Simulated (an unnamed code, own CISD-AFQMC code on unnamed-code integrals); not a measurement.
H4BSi, SMILES `[BH-][SiH3]` (excited singlet) (charge -1, multiplicity 1). This singlet is an excited state, 0.26 eV above the relaxed triplet at the level frozen-core CCSD(T)/aug-cc-pVTZ // PBE0-D3(BJ)/def2-TZVPD (unnamed code).

Cartesian coordinates (Å):
SMILES: [BH-][SiH3]
```xyz
6

B      1.4551     0.5723    -0.4143
Si    -0.4320     0.0491     0.0831
H      2.2371    -0.2542     0.0537
H     -0.9452    -0.8182     1.2451
H     -1.4161     1.1910     0.1552
H     -0.8989    -0.7399    -1.1228
```
Charge -1, spin multiplicity 1.

Frozen-core energies in aug-cc-pVDZ from the unnamed code at a geometry from PBE0-D3(BJ)/def2-TZVPD; the HF reference has <S^2> = 0.00 (restricted, and unstable towards unrestricted orbitals) and the T1 diagnostic is 0.017.

```tsv
level	energy (Ha)
HF	-315.82651
MP2	-316.03692
CCSD	-316.08331
CCSD(T)	-316.09234
```

**Question.** Estimate the energies of CCSDT, phaseless AFQMC, CISD trial (own CISD-AFQMC code on the unnamed code integrals; ±0.23 mHa) and CCSDT(Q), and give each level's difference from CCSDT(Q).

**Answer.** 
| level | energy (Ha) | difference from CCSDT(Q) (mHa) |
|---|---|---|
| MP2 | -316.03692 | 57.61 |
| CCSD | -316.08331 | 11.23 |
| CCSD(T) | -316.09234 | 2.20 |
| CCSDT | -316.09398 | 0.55 |
| phaseless AFQMC, CISD trial (own CISD-AFQMC code on the unnamed code integrals; ±0.23 mHa) | -316.09420 | 0.33 |
| CCSDT(Q) | -316.09453 | 0.00 |
